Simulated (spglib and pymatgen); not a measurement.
## Ta₃MoS₈ in Cm

Space group Cm (No. 8); a = 25.293 Å, b = 3.309 Å, c = 5.735 Å, α = γ = 90.00°, β = 94.36°

```tsv
atom	site	symmetry	x	y	z
Ta	2a	m	0.3751	0.0000	0.4585
Ta	2a	m	0.1250	0.5000	0.2122
Ta	2a	m	0.3750	0.5000	0.9583
Mo	2a	m	0.1249	0.0000	0.7060
S	2a	m	0.1849	0.5000	0.8911
S	2a	m	0.4371	0.5000	0.6458
S	2a	m	0.1860	0.0000	0.3987
S	2a	m	0.4370	0.0000	0.1456
S	2a	m	0.3130	0.5000	0.6041
S	2a	m	0.0639	0.0000	0.3577
S	2a	m	0.3130	0.0000	0.1043
S	2a	m	0.0650	0.5000	0.8510
```

Problem. Describe the stacking of atomic layers parallel to (001) and the surface mesh of an ideal cut.

Solution. Surface mesh 3.309 Å × 12.754 Å, angle 97.5°, area 41.85 Å². The stacking repeats (up to a lateral shift) every 5.719 Å. Layers (atoms within 0.1 Å grouped), per mesh:

```tsv
layer	height (Å)	atoms	gap to next (Å)
1	0.00	S	0.24
2	0.24	S	0.38
3	0.62	Ta	0.83
4	1.45	S	0.23
5	1.68	S	0.34
6	2.03	Ta	0.83
7	2.86	S	0.24
8	3.10	S	0.34
9	3.44	Mo	0.83
10	4.27	S	0.23
11	4.50	S	0.38
12	4.88	Ta	0.83
```

Structure: Materials Project mp-1218033, relaxed with DFT. Worked out with spglib and pymatgen to 0.01 Å.
